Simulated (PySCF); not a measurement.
Gas-phase reaction: C2H2 (acetylene) + 6 H ⇌ 2 CH4

Computed with PySCF and rigid-rotor harmonic-oscillator thermochemistry at 1 bar. The comparison is the NASA 1993 polynomial table, which mixes measured and estimated data. † marks an energy on the PBE0/def2-TZVP geometry and frequencies; other levels use their own. MP2 freezes the core. 6-31G* has spherical d functions here. Open shells (unrestricted): H (multiplicity 2); the rest are closed-shell singlets. B3LYP is the form with VWN-RPA correlation. MP2 isn't extrapolated to the basis-set limit.

```
level               ΔH°(298 K), kJ
------------------  --------------
table                      -1685.4
B3LYP/6-31G*                   [?]
BLYP/def2-TZVP†                [?]
HF/6-31G*                  -1384.1
HF/def2-TZVP†              -1374.1
M06-2X/def2-TZVP†              [?]
MP2/def2-TZVPP†            -1609.2
PBE/def2-SVP               -1643.1
r2SCAN/def2-TZVP†          -1682.0
LDA/def2-TZVP†                 [?]
ωB97M-V/def2-TZVP†         -1682.1
ωB97X-V/def2-TZVP†         -1689.4
```

Q: Complete the blanks.

A: 
- B3LYP/6-31G*, ΔH°(298 K), kJ: -1723.8
- BLYP/def2-TZVP†, ΔH°(298 K), kJ: -1654.8
- M06-2X/def2-TZVP†, ΔH°(298 K), kJ: -1666.0
- LDA/def2-TZVP†, ΔH°(298 K), kJ: -1805.2
